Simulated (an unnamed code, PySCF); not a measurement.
Si(F)2(Br)(Me) (CH₃BrF₂Si), SMILES C[Si](F)(F)Br. Atoms are numbered in the order given.

```xyz
8

C     -2.2443     0.0884     0.4156
Si    -0.4537     0.5003     0.4483
F      0.1168     0.4610     1.9556
F     -0.1993     1.9978    -0.0916
Br     0.7548    -0.8787    -0.7735
H     -2.4169    -0.9262     0.8055
H     -2.6353     0.1356    -0.6120
H     -2.8075     0.8024     1.0373
```

Coordinates come from a r2SCAN-D4/def2-SVP optimisation.

Two levels are set side by side: PBE-D3(BJ)/def2-SVP (unnamed code) and r2SCAN-D4/def2-SVP (unnamed code). Each level has its own optimised geometry; the coordinates shown are those of the second. Frequencies come from the Hessian of PySCF at each geometry. Differences are taken from unrounded values.

```
quantity                            r2SCAN-D4  PBE-D3(BJ)  PBE-D3(BJ) minus r2SCAN-D4
----------------------------------  ---------  ----------  --------------------------
mean bond length (Å)                    1.510       1.521                       0.011
bond C1–Si2 (Å)                         1.838       1.851                       0.013
bond Si2–F3 (Å)                         1.612       1.626                       0.014
bond Si2–F4 (Å)                         1.612       1.626                       0.014
bond Si2–Br5 (Å)                        2.203       2.216                       0.013
bond C1–H6 (Å)                          1.101       1.108                       0.007
bond C1–H7 (Å)                          1.101       1.108                       0.007
bond C1–H8 (Å)                          1.102       1.109                       0.007
highest harmonic wavenumber (cm⁻¹)       3165        3099                         -66
mean harmonic wavenumber (cm⁻¹)          1077        1050                         -27
zero-point energy (kcal/mol)            27.71       27.03                       -0.68
```
